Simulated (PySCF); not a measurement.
Gas-phase reaction: BCl + 2 H → BH2Cl

Method: PySCF energies plus ideal-gas RRHO corrections (1 bar). † marks an energy on the PBE0/def2-TZVP geometry and frequencies; other levels use their own. CCSD(T) freezes the core. Open shells (unrestricted): H (multiplicity 2); the rest are closed-shell singlets. BH2Cl: computed as isolated molecules; such fragments, hydroxides, amides, oligomers or adducts are transient or little studied in the gas. CCSD(T) isn't extrapolated to the basis-set limit; its ΔH°(298 K) is -668.3 kJ in def2-SVP and -685.1 kJ in def2-TZVPP. The harmonic model lacks anharmonicity and excited electronic states, which grow with temperature; levels with a mode under 35 cm⁻¹ are left out.

ΔH° and ΔS° at 298 K: BLYP/def2-TZVP† -691 kJ, -208 J/K; CCSD(T)/def2-SVP† -668 kJ, -208 J/K; M06-2X/def2-TZVP† -703 kJ, -208 J/K; PBE/def2-SVP -691 kJ, -208 J/K.

Question: With the heat capacities included, give log10 K (1 bar) at 500, 600, 1000, 1600, 2500 K from BLYP/def2-TZVP†, CCSD(T)/def2-SVP†, M06-2X/def2-TZVP†, PBE/def2-SVP.

Answer: 
```tsv
T (K)	BLYP/def2-TZVP†	CCSD(T)/def2-SVP†	M06-2X/def2-TZVP†	PBE/def2-SVP
500	61.1	58.8	62.4	61.1
600	49.0	47.0	50.0	49.0
1000	24.5	23.4	25.2	24.5
1600	10.7	9.9	11.1	10.7
2500	2.3	1.9	2.6	2.4
```
